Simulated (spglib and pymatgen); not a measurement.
Space group R-3c, hexagonal axes (No. 167); a = b = 6.0120 Å, c = 15.7824 Å, α = β = 90.00°, γ = 120.00°

| atom | site | symmetry | x | y | z |
|---|---|---|---|---|---|
| Ir | 12c | 3. | 0.0000 | 0.0000 | 0.1482 |
| S | 18e | .2 | 0.2966 | 0.2966 | 0.2500 |

Decompose the zone-centre vibrations into irreducible representations and say which are IR or Raman active.

Point group -3m, 10 atoms in the primitive cell, 30 modes. Γ = 2A1g + 3A2g + 5Eg + 2A1u + 3A2u + 5Eu. Acoustic: A2u + Eu. IR active: 2A2u + 4Eu. Raman active: 2A1g + 5Eg. Silent: 3A2g + 2A1u. (Labels as in phonopy's character tables, standard setting.)

Coordinates from mp-861979 of the Materials Project (computed, not measured). Analysis: spglib and pymatgen, 0.01 Å.
